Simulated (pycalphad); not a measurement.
Computed with pycalphad from the COST 507 light-alloy database (1999), at 1 atm. The database dates from 1999; later assessments differ in places, in temperatures and in the compounds included. Kinetics are ignored, which matters at the lower temperatures.

Y-22.3Cu (wt.%): equilibrium cooling sequence

```json
[
 {"T (°C)": "1095.1", "phases above": "liquid", "phases below": "hcp + liquid"},
 {"T (°C)": "796.8", "phases above": "hcp + liquid", "phases below": "CUY + hcp"}
]
```

Changes were sought between steps of 50 K, so a narrower field can be missed.

Database names, with the compositions (at.%) that they take in these runs: CUY: Y 50 Cu 50.
